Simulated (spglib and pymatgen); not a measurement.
Nd(Sb₃Os)₄ structure problem

```
Nd(Sb3Os)4
1.0
   -4.68046     4.68046     4.68046
    4.68046    -4.68046     4.68046
    4.68046     4.68046    -4.68046
Nd Sb Os
1 12 4
Direct
  0.00000   0.00000   0.00000
  0.15665   0.81691   0.66026
  0.84335   0.18309   0.33974
  0.15665   0.49639   0.33974
  0.84335   0.50361   0.66026
  0.66026   0.15665   0.81691
  0.33974   0.84335   0.18309
  0.33974   0.15665   0.49639
  0.66026   0.84335   0.50361
  0.81691   0.66026   0.15665
  0.18309   0.33974   0.84335
  0.49639   0.33974   0.15665
  0.50361   0.66026   0.84335
  0.00000   0.00000   0.50000
  0.50000   0.50000   0.50000
  0.00000   0.50000   0.00000
  0.50000   0.00000   0.00000
```

Q: Reduce this cell to its standard setting and name the space group.

A: Cubic, point group m-3, Pearson symbol cI34; the primitive cell holds 17 atoms. Sites, in one of the equivalent choices of origin:

Space group Im-3 (No. 204); a = 9.361 Å, b = 9.361 Å, c = 9.361 Å, α = 90.00°, β = 90.00°, γ = 90.00°

```csv
atom,site,symmetry,x,y,z
Nd,2a,m-3.,0.0000,0.0000,0.0000
Sb,24g,m..,0.0000,0.1566,0.3397
Os,8c,.-3.,0.2500,0.2500,0.2500
```

Structure: Materials Project mp-3569, relaxed with DFT. Worked out with spglib and pymatgen to 0.01 Å.
